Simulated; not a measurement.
**The 2H-HfCl2 bilayer (2H stacking) under a gate**

Aim: charge, voltage and capacitance of the 2H-HfCl2 bilayer (2H stacking) in a field-effect set-up.

Calculated with an electronic-structure code; plane-wave DFT, PBE-D3(BJ), built-in PAW.

Report form: the programs' logs are mostly left out.

### Step 1. The structure

The cell holds 6 atoms: 4 Cl and 2 Hf. Cell: a = 3.561 Å, b = 3.561 Å, c = 51.217 Å, α = 90.0°, β = 90.0°, γ = 120.0°. Regions: layer 1: 2H-HfCl2, 3 atoms (2 Cl and 1 Hf); layer 2: 2H-HfCl2, 3 atoms (2 Cl and 1 Hf). Vacuum lies along c.

### Step 2. Relaxing the slab

The starting cell is a guess, so the in-plane lattice and the atoms are relaxed first, with the slab cut off from its images along the normal.

Input file input.yaml:

```yaml
crystal:
  lattice:
    - [3.5607, 0.0, 0.0]
    - [-1.78035, 3.0836566553, 0.0]
    - [0.0, 0.0, 51.2169069182]
  atoms:
    - { symbol: Cl, position: [0.3333333333, 0.6666666667, 0.4012346945] }
    - { symbol: Hf, position: [0.0, 0.0, 0.4354856252] }
    - { symbol: Cl, position: [0.3333333333, 0.6666666667, 0.4697365559] }
    - { symbol: Cl, position: [0.0, 0.0, 0.5302634441] }
    - { symbol: Hf, position: [0.3333333333, 0.6666666667, 0.5645143748] }
    - { symbol: Cl, position: [0.0, 0.0, 0.5987653055] }
  periodic: [true, true, false]
kpoints:
  mp_grid: { grid: [12, 12, 1] }
hamiltonian:
  xc: pbe
  dispersion: d3bj
scf:
  occupations: { method: fermi_dirac, width: 0.05 }
  convergence: { dr2_threshold: 1.0e-09 }
relax:
  f_tol: 0.004
  max_steps: 90
  cell: {}
output:
  write_potential: true
  write_density: true
  volumetric_format: npy
```

Launch:

```sh
dft run input.yaml --threads 4 --pin off --max-ram 16384MiB --backend cpu --events-out ev --progress --plain --runs-dir out
```

It took 73 s on 4 threads of Arm Neoverse V1, shared host; peak memory 1.2 GiB; 4.8 min of CPU time.

Step by step:

```csv
step,energy less that of the first step (eV),largest force component (eV/Å),volume (Å³)
1,0.0000,0.8054,562.36
2,-0.7313,0.5025,507.87
3,-0.7968,0.3050,476.36
4,-0.8302,0.0315,488.47
5,-0.8327,0.0124,488.00
6,-0.8332,0.0096,488.02
7,-0.8332,0.0036,487.86
8*,-0.8317,0.0038,487.86
```

Relaxation steps marked * repeat the geometry before them on a plane-wave basis chosen anew for their cell, so energy and pressure can jump there.

Forces are held to the 12 operations that the run works with; a distortion that breaks them can't arise in this run.

```csv
cell as run,before,after,change
a (Å),3.561,3.316,-6.9 %
b (Å),3.561,3.316,-6.9 %
```

The atoms that moved most (Å, along periodic axes as changes of fractional coordinates times the final cell, across vacuum about the mean position):

```csv
atom,dx,dy,dz,length
Cl6,0.000,0.000,-0.060,0.060
Cl1,0.000,0.000,0.060,0.060
Hf2,0.000,0.000,0.041,0.041
Hf5,0.000,0.000,-0.041,0.041
Cl4,0.000,0.000,-0.018,0.018
Cl3,0.000,0.000,0.018,0.018
```

The relaxed structure:

```xyz
6
Lattice="3.3165 0.0000 0.0000 -1.6582 2.8721 0.0000 0.0000 0.0000 51.2169" Properties=species:S:1:pos:R:3
Cl    0.0000    1.9148   20.6101
Hf    0.0000    0.0000   22.3455
Cl    0.0000    1.9148   24.0761
Cl    0.0000    0.0000   27.1408
Hf    0.0000    1.9148   28.8714
Cl    0.0000    0.0000   30.6069
```

The lattice constant a goes from 3.561 to 3.316 Å.

### Step 3. Gated layer, added electrons 0, start network

The slab is cut off from its images along the normal. A charged sheet stands for each gate, the layer takes the opposite charge, and a barrier ahead of the sheet keeps electrons from leaking to it. The uncharged case sets the zero; a dense mesh is needed because few carriers fill a small part of the zone.

The cell differs from the one that the last finished run ended in (c 51.217 → 50.097 Å).

Input file input.yaml:

```yaml
crystal:
  lattice:
    - [3.3164561911, 0.0, 0.0]
    - [-1.6582280955, 2.872135312, 0.0]
    - [0.0, 0.0, 50.0967940724]
  atoms:
    - { symbol: Cl, position: [0.3333333333, 0.6666666667, 0.4002252114] }
    - { symbol: Hf, position: [0.0, 0.0, 0.4348665254] }
    - { symbol: Cl, position: [0.3333333333, 0.6666666667, 0.4694124031] }
    - { symbol: Cl, position: [0.0, 0.0, 0.5305875969] }
    - { symbol: Hf, position: [0.3333333333, 0.6666666667, 0.5651334746] }
    - { symbol: Cl, position: [0.0, 0.0, 0.5997747886] }
  periodic: [true, true, false]
  symmetry: { detect: true }
kpoints:
  mp_grid: { grid: [48, 48, 1] }
  band_path:
    path: [[0, 0, 0], [0.5, 0, 0], [0.33333333, 0.33333333, 0], [0, 0, 0]]
    npoints: 16
hamiltonian:
  xc: pbe
  dispersion: d3bj
scf:
  occupations: { method: fermi_dirac, width: 0.02585 }
  convergence: { dr2_threshold: 1.0e-10 }
output:
  forces: true
  eigenvalues: true
  dos: { projected: true, e_range: [-3, 3], de: 0.01 }
  write_potential: true
  write_density: true
  volumetric_format: npy
  elf: true
external_charges:
  - { charge: 0, barrier: 10, axis: 3, height: 33.547, sigma: 0.25 }
```

Elapsed: 3.8 min, on 4 threads; peak memory 3.1 GiB; 15 min of CPU time.

Numbers from this step:

```yaml
gap_along_the_path: 0.8451 eV
smallest_direct_gap_along_the_path: 1.728 eV
gap_the_smaller_of_path_and_mesh: 0.8451 eV
potential_beyond_the_upper_barrier_and_gate_less_the_barrier_from_the_fermi_level: 3.262 eV
```

Running mean over a fixed 2.6 Å (it still follows the layers) of the planar mean; beyond a gate it holds the 10 eV model barrier. Table of electron's electrostatic potential energy less the Fermi level by z:

```csv
z (Å),electron's electrostatic potential energy less the Fermi level (eV)
4,3.28
6,3.28
8,3.28
10,3.28
12,3.28
14,3.28
16,3.28
18,2.82
20,-5.26
22,-9.50
24,-3.51
26,-3.21
28,-9.65
30,-5.79
32,2.73
34,9.97
36,13.3
38,13.3
40,13.3
42,13.3
44,13.3
46,13.3
```

The density of states has structure finer than the step of the table below, so its rows give means over 0.1 eV, whole bins alone (the curve runs from -3 to 1.68 eV). Peaks (eV: height): -1.32: 12.3, -1.14: 5.74, 0.56: 3.18, 0.74: 5.75.

The density of states by energy, zero at the Fermi level of the run, which the smearing sets inside the gap; means over each step:

```csv
energy (eV),density of states (states/eV a cell)
-1.9,0
-1.8,1.61
-1.7,3.07
-1.6,3.97
-1.5,4.34
-1.4,7.05
-1.3,8.23
-1.2,3.73
-1.1,2.34
-1.0,1.34
-0.9,1.14
-0.8,0.982
-0.7,0.858
-0.6,0.752
-0.5,0.652
-0.4,0.130
-0.3,0
-0.2,0
-0.1,0
0.0,0
0.1,0
0.2,0
0.3,0
0.4,0.0841
0.5,1.76
0.6,2.08
0.7,3.22
0.8,3.39
0.9,2.55
1.0,2.55
1.1,2.45
1.2,2.37
1.3,2.33
1.4,2.30
1.5,2.38
1.6,2.46
```

Projected DOS per atom over height of the atomic layer and energy from the Fermi level. Layers: Cl Hf Cl Cl Hf Cl from below.

Values in states/eV, 22 rows by 6 columns, each cell a mean:
```
0.09 0.96 0.09 0.09 0.95 0.09
0.09 0.90 0.08 0.08 0.90 0.09
0.10 0.92 0.10 0.10 0.92 0.10
0.12 0.93 0.11 0.11 0.94 0.12
0.16 1.12 0.15 0.15 1.14 0.16
0.08 0.62 0.09 0.08 0.60 0.08
0.00 0.00 0.00 0.00 0.00 0.00
0.00 0.00 0.00 0.00 0.00 0.00
0.00 0.00 0.00 0.00 0.00 0.00
0.00 0.02 0.00 0.00 0.02 0.00
0.01 0.30 0.01 0.01 0.30 0.01
0.02 0.41 0.02 0.02 0.41 0.02
0.03 0.56 0.03 0.03 0.56 0.03
0.12 1.55 0.13 0.13 1.56 0.12
0.23 3.01 0.22 0.22 3.01 0.23
0.12 1.62 0.12 0.12 1.62 0.12
0.03 0.39 0.03 0.03 0.39 0.03
0.00 0.00 0.00 0.00 0.00 0.00
0.00 0.00 0.00 0.00 0.00 0.00
0.00 0.00 0.00 0.00 0.00 0.00
0.00 0.00 0.00 0.00 0.00 0.00
0.00 0.00 0.00 0.00 0.00 0.00
```
Columns: height of the atomic layer (Å) from 20.1 to 30.0 (not evenly spaced); rows upwards: energy from the Fermi level (eV) from -2.98 to 1.67.

The electronic bands at the labelled points (eV, zero at the Fermi level of the run, which the smearing sets inside the gap):

```csv
point,band 37,band 38,band 39,band 40,band 41,band 42,band 43,band 44
Γ,-4.81,-4.81,-1.44,-1.13,0.92,0.92,0.96,0.96
halfway,-5.15,-5.10,-1.49,-1.43,0.78,1.04,1.83,1.94
M,-5.27,-5.19,-1.82,-1.71,1.94,2.18,2.30,2.61
halfway,-5.98,-5.88,-1.22,-1.12,2.10,2.29,2.40,2.45
K,-6.03,-6.03,-0.45,-0.40,1.77,2.15,2.24,2.24
halfway,-5.44,-5.38,-1.36,-1.30,0.55,0.85,2.16,2.40
Γ,-4.81,-4.81,-1.44,-1.13,0.92,0.92,0.96,0.96
```

ELF in the ca plane at fractional y = 0.667, with atoms of Cl and Hf within 0.2 Å of it. It is the smooth field of the valence electrons, not physical close to the nuclei.

Ten even steps from '0' (0.00) to '9' (0.89), each cell a mean:
```
00000000000000000012321133102221000478874222
00000000000000000001110134201110001578885333
00000000000000001346652122114665200368873122
00000000000000024789996211258999720135531255
00000000000000137999898411389889950001212689
00000000000000147997478521488469961000114899
00000000000000147998688511488679960000114899
00000000000000026899997311279999830013321478
00000000000000012578874122137887400256752133
```
Columns run along c (16.0 Å, from fractional 0.26 to 0.58 of the cell), rows up along a (3.3 Å). Atoms in or near the plane, at fractional coordinates: Cl at (0.40, 0.33), Cl at (0.47, 0.33), Hf at (0.57, 0.33).

Electrostatic potential energy in the ca plane at fractional y = 0.667, with atoms of Cl and Hf within 0.2 Å of it. With pseudopotentials it is smooth inside the atoms' cores, unlike the true potential.

Ten even steps from '0' (-50 eV) to '9' (0 eV), each cell a mean:
```
99999999999999999999998766789999999998888888
99999999999999999999998766789999999998789988
99999999999999999999988777788999999998888877
99999999999999999986578888887568999999987543
99999999999999999851027888873014899999986211
99999999999999999830005899860002799999985111
99999999999999999840006899861002899999985111
99999999999999999973247888885236999999987421
99999999999999999998888877888889999999888766
```
Columns run along c (16.0 Å, from fractional 0.26 to 0.58 of the cell; values clipped at the 3rd and 97th percentile), rows up along a (3.3 Å). Atoms in or near the plane, at fractional coordinates: Cl at (0.40, 0.33), Cl at (0.47, 0.33), Hf at (0.57, 0.33).

Valence density in the ca plane at fractional y = 0.667, with atoms of Cl and Hf within 0.2 Å of it. It is the smooth field of the valence electrons, not physical close to the nuclei.

Values in e/Å³, 5 rows by 16 columns, each cell a mean:
```
 0  0  0  0  0  0  0  0  0  1  0  0  0  0  0  0
 0  0  0  0  0  0  0  0  0  0  0  0  0  0  0  1
 0  0  0  0  0  0  1  1  0  0  1  1  0  0  0 11
 0  0  0  0  0  0  1  1  1  0  1  1  0  0  1 18
 0  0  0  0  0  0  0  1  0  0  1  0  0  0  0  2
```
Columns run along c (16.0 Å, from fractional 0.26 to 0.58 of the cell), rows up along a (3.3 Å). Atoms in or near the plane, at fractional coordinates: Cl at (0.40, 0.33), Cl at (0.47, 0.33), Hf at (0.57, 0.33).

The gap, the smaller of path and mesh, is 0.845 eV.

### Step 4. Gated layer, added electrons 1×10¹³ per cm², start atoms

input.yaml, the sections that differ from step 3:

```yaml
total_charge: -0.009525
kpoints:
  mp_grid: { grid: [48, 48, 1] }
output:
  forces: true
  eigenvalues: true
  write_potential: true
  write_density: true
  volumetric_format: npy
external_charges:
  - { charge: 0, barrier: 10, axis: 3, height: 33.547, sigma: 0.25 }
  - { charge: 0.009525, axis: 3, height: 35.047, sigma: 0.5 }
# crystal, hamiltonian, scf: as in step 3
```

The job ended after 4.2 min (4 threads; peak memory 3.2 GiB).

This step gave:

```yaml
energy_at_zero_smearing: -35771.3131 eV
potential_beyond_the_upper_barrier_and_gate_less_the_barrier_from_the_fermi_level: 2.054 eV
```

Against the uncharged case this takes +1.21 V.

### Step 5. Gated layer, added electrons 3×10¹³ per cm², start atoms

input.yaml: that of step 4 with these lines changed.

```diff
@@ -14,3 +14,3 @@
   symmetry: { detect: true }
-total_charge: -0.009525
+total_charge: -0.028576
 kpoints:
@@ -31,2 +31,2 @@
   - { charge: 0, barrier: 10, axis: 3, height: 33.547, sigma: 0.25 }
-  - { charge: 0.009525, axis: 3, height: 35.047, sigma: 0.5 }
+  - { charge: 0.028576, axis: 3, height: 35.047, sigma: 0.5 }
```

Wall time 3.9 min (4 threads); peak memory 3.2 GiB.

Against the uncharged case this takes +2.76 V.

### Step 6. Gated layer, added electrons 6×10¹³ per cm², start atoms

input.yaml: that of step 5 with these lines changed.

```diff
@@ -14,3 +14,3 @@
   symmetry: { detect: true }
-total_charge: -0.028576
+total_charge: -0.057152
 kpoints:
@@ -31,2 +31,2 @@
   - { charge: 0, barrier: 10, axis: 3, height: 33.547, sigma: 0.25 }
-  - { charge: 0.028576, axis: 3, height: 35.047, sigma: 0.5 }
+  - { charge: 0.057152, axis: 3, height: 35.047, sigma: 0.5 }
```

The job ended after 4.4 min (4 threads; peak memory 3.2 GiB; 18 min of CPU time).

Against the uncharged case this takes +4.97 V.

### Step 7. Gated layer, added electrons 10×10¹³ per cm², start atoms

input.yaml: that of step 6 with these lines changed.

```diff
@@ -14,3 +14,3 @@
   symmetry: { detect: true }
-total_charge: -0.057152
+total_charge: -0.095253
 kpoints:
@@ -31,2 +31,2 @@
   - { charge: 0, barrier: 10, axis: 3, height: 33.547, sigma: 0.25 }
-  - { charge: 0.057152, axis: 3, height: 35.047, sigma: 0.5 }
+  - { charge: 0.095253, axis: 3, height: 35.047, sigma: 0.5 }
```

The job ended after 4.2 min (4 threads; peak memory 3.2 GiB).

Against the uncharged case this takes +7.63 V.

### Step 8. Gated layer, added electrons -1×10¹³ per cm², start atoms

input.yaml: that of step 7 with these lines changed.

```diff
@@ -14,3 +14,3 @@
   symmetry: { detect: true }
-total_charge: -0.095253
+total_charge: 0.009525
 kpoints:
@@ -31,2 +31,2 @@
   - { charge: 0, barrier: 10, axis: 3, height: 33.547, sigma: 0.25 }
-  - { charge: 0.095253, axis: 3, height: 35.047, sigma: 0.5 }
+  - { charge: -0.009525, axis: 3, height: 35.047, sigma: 0.5 }
```

It took 4.3 min on 4 threads; peak memory 3.1 GiB; 17 min of CPU time.

Against the uncharged case this takes -1.21 V.

### Step 9. Gated layer, added electrons -3×10¹³ per cm², start atoms

input.yaml: that of step 8 with these lines changed.

```diff
@@ -14,3 +14,3 @@
   symmetry: { detect: true }
-total_charge: 0.009525
+total_charge: 0.028576
 kpoints:
@@ -31,2 +31,2 @@
   - { charge: 0, barrier: 10, axis: 3, height: 33.547, sigma: 0.25 }
-  - { charge: -0.009525, axis: 3, height: 35.047, sigma: 0.5 }
+  - { charge: -0.028576, axis: 3, height: 35.047, sigma: 0.5 }
```

It took 4.1 min on 4 threads; peak memory 3.1 GiB.

Against the uncharged case this takes -2.84 V.

### Step 10. Gated layer, added electrons -6×10¹³ per cm²

input.yaml, the sections that differ from step 9:

```yaml
total_charge: 0.057152
kpoints:
  mp_grid: { grid: [48, 48, 1] }
  band_path:
    path: [[0, 0, 0], [0.5, 0, 0], [0.33333333, 0.33333333, 0], [0, 0, 0]]
    npoints: 16
output:
  forces: true
  eigenvalues: true
  dos: { projected: true, e_range: [-3, 3], de: 0.01 }
  write_potential: true
  write_density: true
  volumetric_format: npy
  elf: true
external_charges:
  - { charge: 0, barrier: 10, axis: 3, height: 33.547, sigma: 0.25 }
  - { charge: -0.057152, axis: 3, height: 35.047, sigma: 0.5 }
# crystal, hamiltonian, scf: as in step 9
```

It took 4.7 min on 4 threads; peak memory 3.1 GiB.

Against the uncharged case this takes -5.28 V.

### Step 11. Gated layer, added electrons -10×10¹³ per cm²

input.yaml: that of step 10 with these lines changed.

```diff
@@ -14,3 +14,3 @@
   symmetry: { detect: true }
-total_charge: 0.057152
+total_charge: 0.095253
 kpoints:
@@ -36,2 +36,2 @@
   - { charge: 0, barrier: 10, axis: 3, height: 33.547, sigma: 0.25 }
-  - { charge: -0.057152, axis: 3, height: 35.047, sigma: 0.5 }
+  - { charge: -0.095253, axis: 3, height: 35.047, sigma: 0.5 }
```

Run time: 4.9 min. Hardware: 4 threads; peak memory 3.1 GiB; 20 min of CPU time.

Against the uncharged case this takes -8.55 V.

### Step 12. The series together

This step: plane-wave DFT, PBE-D3(BJ), built-in PAW; charging by gates.

The potential behind each gate is read from every run and counted from the uncharged case.

Voltage on the gate against the layer's Fermi level, from the uncharged case. Table of gate voltage by added electrons:

```csv
added electrons (10¹³ per cm²),gate voltage (V)
-10.00,-8.55
-6.00,-5.28
-3.00,-2.84
-1.00,-1.21
0.00,0
1.00,1.21
3.00,2.76
6.00,4.97
10.00,7.63
```

Charge step over voltage step between neighbouring densities. The total capacitance by added electrons:

```csv
added electrons (10¹³ per cm²),total capacitance (µF/cm²)
-8.00,1.96
-4.50,1.97
-2.00,1.96
-0.50,1.32
0.50,1.33
2.00,2.06
4.50,2.18
8.00,2.41
```

Work function of the face away from the gate. Table of work function of the far face by added electrons:

```csv
added electrons (1e13 /cm²),work function of the far face (eV)
-10.00,3.71
-6.00,3.69
-3.00,3.68
-1.00,3.66
0.00,3.28
1.00,2.94
3.00,2.99
6.00,3.05
10.00,3.12
```

By hand: 10¹³ electrons per cm² are 0.001 e/Å², which by Gauss's law end a field of 0.181 V/Å. At 10×10¹³ holes per cm² the field towards a gate is 1.810 V/Å, which over the 5 Å from the outer atoms would drop 9.05 V; the run needs 8.55 V.

### Step 13. Varying the input

This step: plane-wave DFT, PBE-D3(BJ), built-in PAW.

A run with a changed input: it repeats the earlier run at 1 × 10¹³ added electrons per cm² with scf.occupations.method from fermi_dirac to methfessel_paxton and scf.occupations.width from 0.02585 to 0.005.

input.yaml, the sections that differ from step 11:

```yaml
total_charge: -0.009525
kpoints:
  mp_grid: { grid: [48, 48, 1] }
scf:
  occupations: { method: methfessel_paxton, width: 0.005 }
  convergence: { dr2_threshold: 1.0e-10 }
output:
  forces: true
  eigenvalues: true
  write_potential: true
  write_density: true
  volumetric_format: npy
external_charges:
  - { charge: 0, barrier: 10, axis: 3, height: 33.547, sigma: 0.25 }
  - { charge: 0.009525, axis: 3, height: 35.047, sigma: 0.5 }
# crystal, hamiltonian: as in step 11
```

It took 4.2 min on 4 threads; peak memory 3.2 GiB; 17 min of CPU time.

Numbers from this step:

| Property | Result |
| --- | --- |
| potential beyond the upper barrier and gate, less the barrier, from the Fermi level | 2.008 eV |

```csv
quantity,this run,earlier run,difference
"potential beyond the upper barrier and gate, less the barrier, from the Fermi level (eV)",2.008,2.054,-0.046
```

It moves by -0.046 eV.

### Step 14. The same run with other settings

Another changed input: it repeats the earlier run at 1 × 10¹³ added electrons per cm² with scf.occupations.method from fermi_dirac to methfessel_paxton, scf.occupations.width from 0.02585 to 0.01 and scf.n_extra_bands to 8.

input.yaml: that of step 13 with these lines changed.

```diff
@@ -21,4 +21,5 @@
 scf:
-  occupations: { method: methfessel_paxton, width: 0.005 }
+  occupations: { method: methfessel_paxton, width: 0.01 }
   convergence: { dr2_threshold: 1.0e-10 }
+  n_extra_bands: 8
 output:
```

Run time: 4.2 min. Hardware: 4 threads; peak memory 3.2 GiB.

Numbers from this step:

- potential beyond the upper barrier and gate, less the barrier, from the Fermi level: 2.011 eV

```csv
quantity,this run,earlier run,difference
"potential beyond the upper barrier and gate, less the barrier, from the Fermi level (eV)",2.011,2.054,-0.044
```

It moves by -0.0438 eV.

### Step 15. What came out

```yaml
gap_with_uncharged_gates: 0.845 eV
gate_voltage_at_10x1e13_holes_per_cm2: -8.55 V
gate_voltage_at_10x1e13_electrons_per_cm2: +7.63 V
total_capacitance_near_8x1e13_holes_per_cm2: 1.96 µF/cm²
```

In words: Putting 10×10¹³ holes per cm² on the layer takes -8.55 V on the gate; how far the Fermi level moves against the bands is taken for single layers without spin and with an even electron count alone. Between the first holes and the first electrons the voltage runs over 2.42 V: the drop across the plates for that charge, plus the way of the Fermi level through the region of the 0.85 eV gap. The zero of the voltage lies where the smearing puts the uncharged Fermi level. Plates 5 Å apart would give 1.77 µF/cm² in vacuum; the computed total runs from 1.3 to 2.41 µF/cm². A value over that of the plates means that the screening charge has its centre outside the outer atoms; a low density of states works the other way. Few carriers sample few k-points, so the slopes at the lowest densities depend on the mesh and on the temperature. The gates are charged sheets behind model barriers, not atoms. Spin-orbit coupling is left out, which matters for the bands of elements this heavy.

[Logs are printed without paths, hosts, clocks, repeated set-up lines and the standing remarks that a program may print on its own settings, such as how far it seeks lower states.]

[Hosts, paths, dates, database ids (printed as entryN), source tags and the programs' standing remarks are cut or masked in the printed files.]

[Maps of the electrostatic potential energy from the program leave out the sawtooth potential of an applied field or a dipole correction, so their vacuum need not be flat; planar profiles and work functions include it.]
